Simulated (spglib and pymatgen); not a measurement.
```cif
data_Ta6Te12
_chemical_formula_sum 'Ta6 Te12'
_space_group_name_H-M_alt 'C2/m'
_space_group_IT_number 12
_space_group_name_Hall '-C 2y'
_cell_length_a 15.23510
_cell_length_b 3.68673
_cell_length_c 9.65186
_cell_angle_alpha 90.000
_cell_angle_beta 112.659
_cell_angle_gamma 90.000
loop_
_atom_site_label
_atom_site_type_symbol
_atom_site_symmetry_multiplicity
_atom_site_Wyckoff_symbol
_atom_site_fract_x
_atom_site_fract_y
_atom_site_fract_z
_atom_site_occupancy
Ta1 Ta 2 a 0.00000 0.00000 0.00000 1
Ta2 Ta 4 i 0.13953 0.50000 0.29094 1
Te1 Te 4 i 0.14522 0.50000 0.01776 1
Te2 Te 4 i 0.29310 0.00000 0.38148 1
Te3 Te 4 i 0.00846 0.00000 0.30319 1
```

Problem. What layers does a cut along (110) meet, and what is the surface unit cell?

Solution. Surface mesh 7.837 Å × 9.652 Å, angle 112.0°, area 70.14 Å². The stacking repeats (up to a lateral shift) every 3.566 Å. Layers (atoms within 0.1 Å grouped), per mesh:

```json
[
 {"layer": "1", "height (Å)": "0.03", "atoms": "Te2 Ta", "gap to next (Å)": "1.05"},
 {"layer": "2", "height (Å)": "1.08", "atoms": "Te", "gap to next (Å)": "0.23"},
 {"layer": "3", "height (Å)": "1.31", "atoms": "Te Ta", "gap to next (Å)": "1.02"},
 {"layer": "4", "height (Å)": "2.32", "atoms": "Ta Te", "gap to next (Å)": "0.23"},
 {"layer": "5", "height (Å)": "2.55", "atoms": "Te", "gap to next (Å)": "1.05"}
]
```

The structure is the DFT-relaxed one (GGA, GGA+U or r2SCAN) of Materials Project entry mp-601823. (spglib and pymatgen; tolerance 0.01 Å.)
